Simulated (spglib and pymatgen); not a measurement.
## KNa2: a form to analyse

An unreduced description of a crystal follows.

```yaml
crystal:
  lattice:
    - [3.69439, -6.39887, 12.42138]
    - [0.00000, 0.00000, 12.42138]
    - [-11.08317, 6.39887, 0.00000]
  atoms:
    - { symbol: K, position: [0.60496, 0.54580, 0.12009] }
    - { symbol: K, position: [0.60496, 0.04580, 0.78676] }
    - { symbol: K, position: [0.60496, 0.92146, 0.12009] }
    - { symbol: K, position: [0.60496, 0.42146, 0.78676] }
    - { symbol: Na, position: [0.10629, 0.73230, 0.78765] }
    - { symbol: Na, position: [0.60496, 0.48363, 0.45343] }
    - { symbol: Na, position: [0.10629, 0.23230, 0.62054] }
    - { symbol: Na, position: [0.10362, 0.23497, 0.11921] }
    - { symbol: Na, position: [0.60496, 0.73363, 0.62054] }
    - { symbol: Na, position: [0.60496, 0.23363, 0.28632] }
    - { symbol: Na, position: [0.60496, 0.98363, 0.45343] }
    - { symbol: Na, position: [0.10362, 0.73497, 0.28632] }
```

Problem. What is the symmetry of this crystal? Give space group, standard cell and sites.

Solution. Hexagonal, point group 6/mmm, Pearson symbol hP12; the primitive cell holds 12 atoms. Sites, in one of the equivalent choices of origin:

Space group P6₃/mmc (No. 194); a = b = 7.389 Å, c = 12.421 Å, α = β = 90.00°, γ = 120.00°

| atom | site | symmetry | x | y | z |
|---|---|---|---|---|---|
| K | 4f | 3m. | 0.3333 | 0.6667 | 0.0622 |
| Na | 6h | mm2 | 0.3342 | 0.1671 | 0.2500 |
| Na | 2a | -3m. | 0.0000 | 0.0000 | 0.0000 |

Coordinates from mp-570786 of the Materials Project (computed, not measured). Worked out with spglib and pymatgen to 0.01 Å.
